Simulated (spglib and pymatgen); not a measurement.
**NaTi₂BiO₆ in Cmm2**

```cif
data_Bi2Na2O12Ti4
_chemical_formula_sum 'Na2 Ti4 Bi2 O12'
_space_group_name_H-M_alt 'Cmm2'
_space_group_IT_number 35
_space_group_name_Hall 'C 2 -2'
_cell_length_a 7.70180
_cell_length_b 7.78892
_cell_length_c 4.23081
_cell_angle_alpha 90.000
_cell_angle_beta 90.000
_cell_angle_gamma 90.000
loop_
_atom_site_label
_atom_site_type_symbol
_atom_site_symmetry_multiplicity
_atom_site_Wyckoff_symbol
_atom_site_fract_x
_atom_site_fract_y
_atom_site_fract_z
_atom_site_occupancy
Na1 Na 2 a 0.00000 0.00000 0.43498 1
Ti1 Ti 4 c 0.25000 0.25000 0.97721 1
Bi1 Bi 2 b 0.00000 0.50000 0.38863 1
O1 O 4 c 0.25000 0.25000 0.55958 1
O2 O 4 d 0.26648 0.00000 0.06277 1
O3 O 4 e 0.00000 0.24931 0.07863 1
```

Problem. Decompose the zone-centre vibrations into irreducible representations and say which are IR or Raman active.

Solution. Point group mm2, 10 atoms in the primitive cell, 30 modes. Γ = 8A1 + 4A2 + 9B1 + 9B2. Acoustic: A1 + B1 + B2. IR active: 7A1 + 8B1 + 8B2. Raman active: 7A1 + 4A2 + 8B1 + 8B2. Silent: none. (Labels as in phonopy's character tables, standard setting.)

Problem. State what symmetry allows for the dielectric, piezoelectric and elastic tensors.

Solution. Point group: mm2
Centre of inversion: no
Chiral (Sohncke) group: no
Spontaneous polarisation: allowed, components z
Dielectric tensor: 3 independent; non-zero ε11, ε22, ε33
Piezoelectric tensor: 5 independent; non-zero d15, d24, d31, d32, d33
Elastic tensor: 9 independent; non-zero C11, C12, C13, C22, C23, C33, C44, C55, C66

(Cartesian frame: a along x, b in the xy plane; Voigt indices.)

Coordinates from mp-1220903 of the Materials Project (computed, not measured). By spglib and pymatgen, symprec 0.01 Å.
